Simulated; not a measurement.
# 1T-ZnBrI bilayer (AA) in a perpendicular field, part 2 of 4

Aim: how the 1T-ZnBrI bilayer (AA) screens a field along its normal, and what the field does to its bands. A positive field points along +c.

Plane-wave DFT, PBE-D3(BJ), built-in PAW (the session's first sound run).

So far. Step 2 (Relaxation): The lattice constant a goes from 3.707 to 3.905 Å.

### Step 3. Atoms held, field 0, start network

A sawtooth potential applies the field, turning back in the middle of the vacuum. With the dipole correction the typed value is the field outside the slab. The induced dipole is small, so the SCF threshold is tight.

The cell differs from the one that the last finished run ended in (c 47.368 → 27.566 Å).

input.yaml

```yaml
crystal:
  lattice:
    - [3.9050221535, 0.0, 0.0]
    - [-1.9525110767, 3.3818483873, 0.0]
    - [0.0, 0.0, 27.5660327639]
  atoms:
    - { symbol: I, position: [0.6666666667, 0.3333333333, 0.3264887653] }
    - { symbol: Zn, position: [0.0, 0.0, 0.3869563519] }
    - { symbol: Br, position: [0.3333333333, 0.6666666667, 0.4391605768] }
    - { symbol: I, position: [0.6666666667, 0.3333333333, 0.5607398589] }
    - { symbol: Zn, position: [0.0, 0.0, 0.621083497] }
    - { symbol: Br, position: [0.3333333333, 0.6666666667, 0.6735112347] }
kpoints:
  mp_grid: { grid: [18, 18, 1] }
  band_path:
    path: [[0, 0, 0], [0.5, 0, 0], [0.33333333, 0.33333333, 0], [0, 0, 0]]
    npoints: 16
hamiltonian:
  xc: pbe
  dispersion: d3bj
scf:
  occupations: { method: fermi_dirac, width: 0.05 }
  convergence: { dr2_threshold: 1.0e-10 }
efield:
  axis: 3
  dipole_correction: true
  ramp_position: 0.97
  ramp_width: 0.06
  amplitude: 0
output:
  dos: { projected: true, e_range: [-6, 5] }
  bader: true
  write_potential: true
  write_density: true
  volumetric_format: npy
  elf: true
```

The run is started by

```sh
dft run input.yaml --threads 4 --pin off --max-ram 12288MiB --backend cpu --events-out ev --progress --plain --runs-dir out
```

Numbers of over 12 decimals in the logs are rounded to 6 here.

Log:

```text
[...]
Crystal: 6 atoms, lattice volume = 364.042 Å³
Basis set: ecut = 420 eV, 7209 PW (Γ)
Bands: 44, of which v1, the nominal top of the filled ones, is band 36 counted from 1 (35 counted from 0)
Symmetry: 6 space group operations
[...]
k-points: 37 of 324 (time reversal used)
[...]
SCF iter   1: F=—  HF=-27235.514510 eV  |F-HF|=—  |Δ(HF+E_count)|=         —  Δρ=8.17e-4  dr2=1.07e-2  ethr=1.77e-3  p=-0.009 e·Å  D=-4.37e-3 V/Å  ΔV_dip=0.12 eV  dr2_dipole=5.26e-3  V_vac-E_F(+/−)=5.05/4.93 eV  ⟨swp⟩=15.2  Hψ=10354  notcnv=0  defer=38
efield: sawtooth ramp at fractional position 0.9700 (set: `efield.ramp_position`, or a place that a band, a saddle search or an elastic batch's reference lends), width 0.0600; the density the first Hamiltonian is built on has a dipole p = -0.009 e·Å; the dipole correction subtracts the counter field D = -4.37e-3 V/Å, which shifts the + side's vacuum level by +0.12 eV against the − side's; the planar-averaged density in the ramp window peaks in size at 1.6e-5 e/Å³
[...]
SCF iter   2: F=—  HF=-27235.515639 eV  |F-HF|=—  |Δ(HF+E_count)|=   1.13e-3  Δρ=5.44e-4  dr2=3.02e-3  ethr=1.48e-5  p=-0.039 e·Å  D=-1.95e-2 V/Å  ΔV_dip=0.54 eV  dr2_dipole=2.04e-4  V_vac-E_F(+/−)=5.27/4.73 eV  ⟨swp⟩=2.9  Hψ=3371  notcnv=0  defer=105
[...]
SCF iter  12: F=-27235.515244 eV  HF=-27235.515244 eV  |F-HF|=5.82e-11  |Δ(HF+E_count)|=  1.67e-10  Δρ=6.52e-8  dr2=2.54e-11  ethr=1.00e-12  p=-0.052 e·Å  D=-2.56e-2 V/Å  ΔV_dip=0.71 eV  dr2_dipole=2.01e-12  V_vac-E_F(+/−)=5.28/4.58 eV  ⟨swp⟩=13.5  Hψ=6149  notcnv=0
SCF 1 converged in 12 iterations: F = -27235.515244 eV  dr2 = 2.54e-11
[...]
NSCF: frozen V_eff on 49 k-points
efield: sawtooth ramp at fractional position 0.9700 (kept from the solve that this one continues, or follows in the run), width 0.0600; the density the first Hamiltonian is built on has a dipole p = -0.052 e·Å; the dipole correction subtracts the counter field D = -2.56e-2 V/Å, which shifts the + side's vacuum level by +0.71 eV against the − side's; the planar-averaged density in the ramp window peaks in size at 7.9e-6 e/Å³
[...]
SCF converged after 12 iterations
Free energy (F): -27235.515244 eV
[...]
Internal energy: -27235.515244 eV  (E = F + TS)
E sigma→0 (E₀):  -27235.515244 eV
Fermi energy:    0.452475 eV
Dipole field:    D = -0.025622 V/Å  (p = -0.051548 e·Å, saw-weighted, corrected)
Work function:   Φ+ = 5.2826 eV   Φ− = 4.5763 eV
Levels:          The Fermi level and band energies are counted from a zero that moves with the ramp; work functions are not
[...]
--- Band table (eV; the first three rows and the last of 37) ---
  k-point 0: bands = [... 32 lower, -0.7737, -0.7737, -0.4572, -0.4572, 1.7522, 2.4286, 3.8728, 4.2681, ... 4 higher]
  k-point 1: bands = [... 32 lower, -0.9513, -0.7990, -0.6298, -0.4815, 1.8873, 2.5131, 4.0340, 4.4226, ... 4 higher]
  k-point 2: bands = [... 32 lower, -1.3694, -1.0435, -0.8690, -0.5485, 2.1830, 2.6901, 4.3403, 4.6928, ... 4 higher]
  k-point 36: bands = [... 32 lower, -2.2935, -1.8881, -1.7574, -1.3980, 2.0588, 2.5552, 5.0045, 5.7551, ... 4 higher]
--- Bader charges: 6 sites ---
  site symbol  charge [e]  shift [e]
     0      I     -0.3904     0.0017
     1     Zn      0.8907     0.0031
     2     Br     -0.5069     0.0014
     3      I     -0.3824     0.0017
     4     Zn      0.8918     0.0031
     5     Br     -0.5028     0.0014
  estimated error of the sums over rays = 3.9e-4 e
```

Elapsed: 29 s, on 4 threads of Intel Xeon Platinum 8488C (Sapphire Rapids), shared host; peak memory 1.2 GiB; 1.9 min of CPU time.

This step gave:

* dipole along the normal: -0.05155 e·Å
* gap along the path: 1.807 eV
* smallest direct gap along the path: 2.209 eV
* step between the vacuum levels: 0.7063 eV
* ionisation energy, upper face: 6.192 eV
* electron affinity, upper face: 4.385 eV
* ionisation energy, lower face: 5.486 eV
* gap, the smaller of path and mesh: 1.807 eV

Running mean over a fixed 2.7 Å (it still follows the layers) of the planar mean; the ramp of the sawtooth is left out. The electron's electrostatic potential energy less the Fermi level by z:

z (Å), electron's electrostatic potential energy less the Fermi level (eV) and a bar from the least value:
```
        4       4.58 ############################
        5       4.57 ############################
        6       4.52 ############################
        7       3.52 #########################
        8       0.90 ##################
        9      -1.99 ##########
       10      -3.84 #####
       11      -5.48 
       12      -4.09 ####
       13      -0.90 #############
       14       1.47 ###################
       15      -0.40 ##############
       16      -3.12 #######
       17      -4.23 ###
       18      -5.04 #
       19      -1.79 ##########
       20       2.39 ######################
       21       5.11 ##############################
       22       5.28 ##############################
       23       5.28 ##############################
       24       5.28 ##############################
```

The density of states has structure finer than the step of the table below, so its rows give means over 0.25 eV, whole bins alone (the curve runs from -6 to 2.88 eV). Peaks (eV: height): -5.060: 10.3, -3.130: 10.5, -2.750: 10.5, -2.420: 10.1, -2.310: 22.2, -1.920: 24.3, -1.840: 15.1.

Density of states against energy, zero at the Fermi level of the run, which the smearing sets inside the gap; means over each step:

energy (eV), density of states (states/eV a cell) and a bar:
```
    -5.75        3.9 #############
    -5.50        4.3 ##############
    -5.25        2.5 ########
    -5.00        3.2 ###########
    -4.75        3.2 ###########
    -4.50        3.4 ###########
    -4.25        3.3 ###########
    -4.00        3.8 #############
    -3.75        5.7 ###################
    -3.50        5.8 ###################
    -3.25        6.2 #####################
    -3.00        6.0 ####################
    -2.75        5.6 ###################
    -2.50        5.6 ###################
    -2.25        8.4 ############################
    -2.00        8.9 ##############################
    -1.75        6.9 #######################
    -1.50        3.8 #############
    -1.25        1.8 ######
    -1.00        0.9 ###
    -0.75        0.0 
    -0.50        0.0 
    -0.25        0.0 
     0.00        0.0 
     0.25        0.0 
     0.50        0.0 
     0.75        0.0 
     1.00        0.7 ##
     1.25        1.4 #####
     1.50        3.4 ###########
     1.75        3.6 ############
     2.00        4.8 ################
     2.25        2.3 ########
     2.50        0.6 ##
     2.75        0.0
```

Projected DOS per atom over height of the atomic layer and energy from the Fermi level. Layers: I Zn Br I Zn Br from below.

Ten even steps from '_' (0.00 states/eV) to '@' (3.24 states/eV), each cell a mean:
```
____________
______..::__
..--....--..
..--..__..__
__..________
____________
____________
____________
____________
______..____
::____==____
++__..@@__==
##__--==__==
**__==..__==
::__==--__##
::__++::__++
--__**::__--
..__--::__::
::__::::__::
::__::..__..
......::::::
..::::..::..
```
Columns: height of the atomic layer (Å) from 9 to 18.6 (not evenly spaced); rows upwards: energy from the Fermi level (eV) from -5.96 to 2.86.

The electronic bands at the labelled points (eV, zero at the Fermi level of the run, which the smearing sets inside the gap):

| point | band 33 | band 34 | band 35 | band 36 | band 37 | band 38 | band 39 | band 40 |
| --- | --- | --- | --- | --- | --- | --- | --- | --- |
| Γ | -1.23 | -1.23 | -0.91 | -0.91 | 1.30 | 1.98 | 3.42 | 3.82 |
| halfway | -2.46 | -1.91 | -1.59 | -1.26 | 1.80 | 2.22 | 3.84 | 4.36 |
| M | -2.31 | -1.96 | -1.87 | -1.52 | 0.90 | 1.27 | 3.92 | 4.24 |
| halfway | -2.47 | -2.31 | -2.04 | -1.86 | 1.43 | 1.78 | 4.68 | 5.09 |
| K | -2.75 | -2.34 | -2.21 | -1.85 | 1.61 | 2.10 | 4.55 | 5.30 |
| halfway | -2.44 | -2.16 | -1.80 | -1.65 | 2.01 | 2.35 | 4.43 | 4.65 |
| Γ | -1.23 | -1.23 | -0.91 | -0.91 | 1.30 | 1.98 | 3.42 | 3.82 |

Electrostatic potential energy in the ca plane at fractional y = 0.000, with atoms of Zn within 0.2 Å of it. With pseudopotentials it is smooth inside the atoms' cores, unlike the true potential.

Values in eV, 6 rows by 16 columns, each cell a mean:
```
  5   5   5   5   5   5   4   2 -24 -23   2   5   5   4  -9 -31
  5   5   5   5   5   5   3   1  -3  -3   2   4   4   2   0  -5
  5   5   5   5   5   5   1  -4   2   2   0   4   4  -3   0   3
  5   5   5   5   5   5   1  -3   2   2   1   4   4  -2   0   2
  5   5   5   5   5   5   4   2  -9  -8   3   5   5   3  -1 -13
  5   5   5   5   5   5   5   2 -27 -26   2   5   5   4 -11 -34
```
Columns run along c (16.0 Å, from fractional 0.07 to 0.65 of the cell; values clipped at the 3rd and 97th percentile), rows up along a (3.9 Å). Atoms in or near the plane, at fractional coordinates: Zn at (0.39, 0.00), Zn at (0.62, 0.00).

Valence density in the ca plane at fractional y = 0.000, with atoms of Zn within 0.2 Å of it. It is the smooth field of the valence electrons, not physical close to the nuclei.

Values in e/Å³, 6 rows by 16 columns, each cell a mean:
```
 0  0  0  0  0  0  0  0  4  4  0  0  0  0  0  7
 0  0  0  0  0  0  0  0  0  0  0  0  0  0  0  0
 0  0  0  0  0  0  0  0  0  0  0  0  0  0  0  0
 0  0  0  0  0  0  0  0  0  0  0  0  0  0  0  0
 0  0  0  0  0  0  0  0  0  0  0  0  0  0  0  1
 0  0  0  0  0  0  0  0  8  7  0  0  0  0  1 14
```
Columns run along c (16.0 Å, from fractional 0.07 to 0.65 of the cell), rows up along a (3.9 Å). Atoms in or near the plane, at fractional coordinates: Zn at (0.39, 0.00), Zn at (0.62, 0.00).

ELF in the ca plane at fractional y = 0.000, with atoms of Zn within 0.2 Å of it. It is the smooth field of the valence electrons, not physical close to the nuclei.

Ten even steps from '0' (0.00) to '9' (0.78), each cell a mean:
```
00000000000000001110001110000000011110001100
00000000000001233221111121100001233221111221
00000000000135777632112465410036777521123565
00000000001368999862125898730158998742137898
00000000002579998873126999830169988851148999
00000000002479998872126999830169988851147999
00000000001257888752124687520047888631125787
00000000000013455422111343200013555321112343
00000000000000112221001110000000112210011110
00000000000000001110001110000000001110001100
```
Columns run along c (16.0 Å, from fractional 0.12 to 0.70 of the cell), rows up along a (3.9 Å). Atoms in or near the plane, at fractional coordinates: Zn at (0.39, 0.00), Zn at (0.62, 0.00).

The gap is 1.81 eV, with the valence edge 6.19 eV and the conduction edge 4.39 eV under the upper vacuum level. Spin-orbit coupling, left out in this run, matters for the bands of elements this heavy.

### Step 4. Single point, field 0.05 V/Å

input.yaml, as its differences from that of step 3:

```diff
@@ -28,6 +28,4 @@
   ramp_width: 0.06
-  amplitude: 0
+  amplitude: 0.05
 output:
-  dos: { projected: true, e_range: [-6, 5] }
-  bader: true
   write_potential: true
@@ -35,2 +33 @@
   volumetric_format: npy
-  elf: true
```

Log:

```text
[...]
Crystal: 6 atoms, lattice volume = 364.042 Å³
Basis set: ecut = 420 eV, 7209 PW (Γ)
Bands: 44, of which v1, the nominal top of the filled ones, is band 36 counted from 1 (35 counted from 0)
Symmetry: 6 space group operations
[...]
k-points: 37 of 324 (time reversal used)
[...]
k-point 0: bands = [... 32 lower, -0.8236, -0.8236, -0.4332, -0.4332, 1.7270, 2.4496, 3.8229, 4.2966, ... 4 higher]
  k-point 1: bands = [... 32 lower, -1.0006, -0.8487, -0.6058, -0.4574, 1.8605, 2.5355, 3.9826, 4.4518, ... 4 higher]
  k-point 2: bands = [... 32 lower, -1.4093, -1.0204, -0.9182, -0.5240, 2.1513, 2.7163, 4.2832, 4.5712, ... 4 higher]
  k-point 36: bands = [... 32 lower, -2.3209, -1.9246, -1.7320, -1.3818, 2.0264, 2.5758, 4.9726, 5.7352, ... 4 higher]
[key lines of the parts left out:]
SCF converged after 13 iterations
Free energy (F): -27235.513577 eV
Fermi energy:    0.444562 eV
Dipole field:    D = -0.007528 V/Å  (p = -0.015145 e·Å, saw-weighted, corrected)
```

Elapsed: 20 s, on 4 threads; peak memory 1.1 GiB.

The dipole is -0.0151 e·Å, 0.0364 e·Å from its value without field, and the gap 1.743 eV.

### Step 5. Single point, field -0.05 V/Å

input.yaml, as its differences from that of step 4:

```diff
@@ -28,3 +28,3 @@
   ramp_width: 0.06
-  amplitude: 0.05
+  amplitude: -0.05
 output:
```

Log:

```text
[...]
Crystal: 6 atoms, lattice volume = 364.042 Å³
Basis set: ecut = 420 eV, 7209 PW (Γ)
Bands: 44, of which v1, the nominal top of the filled ones, is band 36 counted from 1 (35 counted from 0)
Symmetry: 6 space group operations
[...]
k-points: 37 of 324 (time reversal used)
[...]
k-point 0: bands = [... 32 lower, -0.7239, -0.7239, -0.4815, -0.4815, 1.7740, 2.4103, 3.9214, 4.2390, ... 4 higher]
  k-point 1: bands = [... 32 lower, -0.9020, -0.7493, -0.6538, -0.5059, 1.9105, 2.4935, 4.0833, 4.3928, ... 4 higher]
  k-point 2: bands = [... 32 lower, -1.3263, -1.0663, -0.8199, -0.5732, 2.2114, 2.6663, 4.3912, 4.6575, ... 4 higher]
  k-point 36: bands = [... 32 lower, -2.2687, -1.8548, -1.7803, -1.4113, 2.0881, 2.5373, 5.0335, 5.7708, ... 4 higher]
[key lines of the parts left out:]
SCF converged after 13 iterations
Free energy (F): -27235.518731 eV
Fermi energy:    0.459796 eV
Dipole field:    D = -0.043716 V/Å  (p = -0.087949 e·Å, saw-weighted, corrected)
```

Run time: 20 s. Hardware: 4 threads; peak memory 1.1 GiB; 78 s of CPU time.

The dipole is -0.0879 e·Å, -0.0364 e·Å from its value without field, and the gap 1.870 eV.

### Step 6. Atoms held, field 0.1 V/Å

input.yaml, as its differences from that of step 5:

```diff
@@ -26,5 +26,5 @@
   dipole_correction: true
-  ramp_position: 0.97
-  ramp_width: 0.06
-  amplitude: -0.05
+  ramp_position: 0.9601
+  ramp_width: 0.0729
+  amplitude: 0.1
 output:
```

Log:

```text
[...]
Crystal: 6 atoms, lattice volume = 364.042 Å³
Basis set: ecut = 420 eV, 7209 PW (Γ)
Bands: 44, of which v1, the nominal top of the filled ones, is band 36 counted from 1 (35 counted from 0)
Symmetry: 6 space group operations
[...]
k-points: 37 of 324 (time reversal used)
[...]
k-point 0: bands = [... 32 lower, -0.8651, -0.8651, -0.4009, -0.4009, 1.7074, 2.4812, 3.7794, 4.3280, ... 4 higher]
  k-point 1: bands = [... 32 lower, -1.0415, -0.8901, -0.5736, -0.4249, 1.8393, 2.5684, 3.9359, 4.3822, ... 4 higher]
  k-point 2: bands = [... 32 lower, -1.4343, -0.9888, -0.9591, -0.4912, 2.1256, 2.7527, 4.2203, 4.4501, ... 4 higher]
  k-point 36: bands = [... 32 lower, -2.3417, -1.9548, -1.6961, -1.3550, 2.0001, 2.6068, 4.9464, 5.7199, ... 4 higher]
[key lines of the parts left out:]
SCF converged after 13 iterations
Free energy (F): -27235.513730 eV
Fermi energy:    0.444687 eV
Dipole field:    D = 0.010581 V/Å  (p = 0.021287 e·Å, saw-weighted, corrected)
```

The job ended after 20 s (4 threads; peak memory 1.1 GiB; 77 s of CPU time).

The dipole is 0.0213 e·Å, 0.0728 e·Å from its value without field, and the gap 1.678 eV.

### Step 7. Single point, field 0.2 V/Å

input.yaml, as its differences from that of step 6:

```diff
@@ -28,3 +28,3 @@
   ramp_width: 0.0729
-  amplitude: 0.1
+  amplitude: 0.2
 output:
```

Log:

```text
[...]
Crystal: 6 atoms, lattice volume = 364.042 Å³
Basis set: ecut = 420 eV, 7209 PW (Γ)
Bands: 44, of which v1, the nominal top of the filled ones, is band 36 counted from 1 (35 counted from 0)
Symmetry: 6 space group operations
[...]
k-points: 37 of 324 (time reversal used)
[...]
k-point 0: bands = [... 32 lower, -0.9592, -0.9592, -0.3482, -0.3482, 1.6501, 2.5377, 3.6639, 3.9987, ... 4 higher]
  k-point 1: bands = [... 32 lower, -1.1341, -0.9838, -0.5209, -0.3719, 1.7792, 2.6272, 3.7957, 4.0573, ... 4 higher]
  k-point 2: bands = [... 32 lower, -1.4553, -1.0519, -0.9367, -0.4372, 2.0578, 2.8173, 3.9792, 4.2606, ... 4 higher]
  k-point 36: bands = [... 32 lower, -2.3981, -2.0308, -1.6316, -1.3083, 1.9318, 2.6615, 4.8762, 5.6683, ... 4 higher]
[key lines of the parts left out:]
SCF converged after 14 iterations
Free energy (F): -27235.519505 eV
Fermi energy:    0.432938 eV
Dipole field:    D = 0.046836 V/Å  (p = 0.094226 e·Å, saw-weighted, corrected)
```

Wall time 20 s (4 threads); peak memory 1.1 GiB; 79 s of CPU time.

The dipole is 0.0942 e·Å, 0.146 e·Å from its value without field, and the gap 1.549 eV.

### Step 8. Single point, field 0.3 V/Å

input.yaml, as its differences from that of step 7:

```diff
@@ -26,6 +26,8 @@
   dipole_correction: true
-  ramp_position: 0.9601
-  ramp_width: 0.0729
-  amplitude: 0.2
+  ramp_position: 0.9575
+  ramp_width: 0.0781
+  amplitude: 0.3
 output:
+  dos: { projected: true, e_range: [-6, 5] }
+  bader: true
   write_potential: true
@@ -33 +35,2 @@
   volumetric_format: npy
+  elf: true
```

Log:

```text
[...]
Crystal: 6 atoms, lattice volume = 364.042 Å³
Basis set: ecut = 420 eV, 7209 PW (Γ)
Bands: 44, of which v1, the nominal top of the filled ones, is band 36 counted from 1 (35 counted from 0)
Symmetry: 6 space group operations
[...]
k-points: 37 of 324 (time reversal used)
[...]
k-point 36: bands = [... 32 lower, -2.4573, -2.1105, -1.5643, -1.2587, 1.8593, 2.7185, 4.7987, 5.6051, ... 4 higher]
--- Bader charges: 6 sites ---
  site symbol  charge [e]  shift [e]
     0      I     -0.4057     0.0017
     1     Zn      0.8914     0.0031
     2     Br     -0.4977     0.0014
     3      I     -0.3924     0.0017
     4     Zn      0.8932     0.0031
     5     Br     -0.4889     0.0014
  estimated error of the sums over rays = 3.8e-4 e
[key lines of the parts left out:]
SCF converged after 13 iterations
Free energy (F): -27235.532581 eV
Fermi energy:    0.420066 eV
Dipole field:    D = 0.083158 V/Å  (p = 0.167300 e·Å, saw-weighted, corrected)
```

It took 30 s on 4 threads; peak memory 1.1 GiB; 1.9 min of CPU time.

The dipole is 0.167 e·Å, 0.219 e·Å from its value without field, and the gap 1.419 eV.

(Continued in part 3 of 4.)

[Logs are printed without paths, hosts, clocks, repeated set-up lines and the standing remarks that a program may print on its own settings, such as how far it seeks lower states.]

[Hosts, paths, dates, database ids (printed as entryN), source tags and the programs' standing remarks are cut or masked in the printed files.]

[Maps of the electrostatic potential energy from the program leave out the sawtooth potential of an applied field or a dipole correction, so their vacuum need not be flat; planar profiles and work functions include it.]

[The density of states shown here was stored with 400 of the rows of the run's finer table, so its peaks can read low, often by over a quarter, or be missed, and its means over a window can be off by a tenth or more.]
